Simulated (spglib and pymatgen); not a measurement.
Film: CaGa3Ni2, Cmcm (No. 63), a = 9.7861 Å, b = 7.7710 Å, c = 5.0969 Å, α = β = γ = 90.00°.

Substrate: Al2O3, R-3c, hexagonal axes (No. 167), a = b = 4.8050 Å, c = 13.1162 Å, α = β = 90.00°, γ = 120.00°; face (110).

### Question
Find a small coincidence cell for low-index faces of CaGa3Ni2 on Al2O3 (110), and its misfit.

### Answer
One answer among several that fit: lattice matching after Zur and McGill, cells up to 250 Å², about 3 % in length and 1 % in angle, strain as put on the film; geometry alone, chemistry at the interface ignored.

```json
[
 {"film face": "(100)", "film meshes": "none", "substrate meshes": "–", "area (Å²)": "–", "side 1 (Å)": "–", "side 2 (Å)": "–", "angle (°)": "–", "strain 1 (%)": "–", "strain 2 (%)": "–"},
 {"film face": "(010)", "film meshes": "none", "substrate meshes": "–", "area (Å²)": "–", "side 1 (Å)": "–", "side 2 (Å)": "–", "angle (°)": "–", "strain 1 (%)": "–", "strain 2 (%)": "–"},
 {"film face": "(001)", "film meshes": "none", "substrate meshes": "–", "area (Å²)": "–", "side 1 (Å)": "–", "side 2 (Å)": "–", "angle (°)": "–", "strain 1 (%)": "–", "strain 2 (%)": "–"},
 {"film face": "(110)", "film meshes": "7", "substrate meshes": "6", "area (Å²)": "218.3", "side 1 (Å)": "13.12", "side 2 (Å)": "16.65", "angle (°)": "90.0", "strain 1 (%)": "-2.8", "strain 2 (%)": "+0.8"}
]
```

Al2O3: Coordinates from mp-1143 of the Materials Project (computed, not measured).

Structure: Materials Project mp-11431, relaxed with DFT. Worked out with spglib and pymatgen to 0.01 Å.
